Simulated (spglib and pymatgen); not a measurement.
The cell below is in an arbitrary setting: basis, origin, orientation and order of atoms are not standard.

```cif
data_Br2I4K6
_chemical_formula_sum 'Br2 I4 K6'
_space_group_name_H-M_alt 'P 1'
_space_group_IT_number 1
_cell_length_a 4.89886
_cell_length_b 13.00112
_cell_length_c 14.73184
_cell_angle_alpha 139.220
_cell_angle_beta 119.921
_cell_angle_gamma 79.140
loop_
_space_group_symop_operation_xyz
  'x, y, z'
loop_
_atom_site_label
_atom_site_type_symbol
_atom_site_fract_x
_atom_site_fract_y
_atom_site_fract_z
_atom_site_occupancy
Br1 Br 0.93330 0.49238 0.35439 1
Br2 Br 0.93330 0.99238 0.85439 1
I1 I 0.92613 0.49596 0.68414 1
I2 I 0.94046 0.48880 0.02464 1
I3 I 0.92613 0.99596 0.18414 1
I4 I 0.94046 0.98880 0.52464 1
K1 K 0.44863 0.73471 0.44539 1
K2 K 0.41796 0.75005 0.76339 1
K3 K 0.43330 0.24238 0.60439 1
K4 K 0.43330 0.74238 0.10439 1
K5 K 0.44863 0.23471 0.94539 1
K6 K 0.41796 0.25005 0.26339 1
```

Task: Determine the space group and list the independent atoms.

Result: Trigonal, point group -3m, Pearson symbol hP6; the primitive cell holds 6 atoms. Sites, in one of the equivalent choices of origin:

Space group P-3m1 (No. 164); a = b = 4.8989 Å, c = 12.0428 Å, α = β = 90.00°, γ = 120.00°

```tsv
atom	site	symmetry	x	y	z
K	1b	-3m.	0.0000	0.0000	0.5000
K	2d	3m.	0.3333	0.6667	0.1513
I	2d	3m.	0.6667	0.3333	0.3262
Br	1a	-3m.	0.0000	0.0000	0.0000
```

Coordinates from mp-1223867 of the Materials Project (computed, not measured). Analysis: spglib and pymatgen, 0.01 Å.
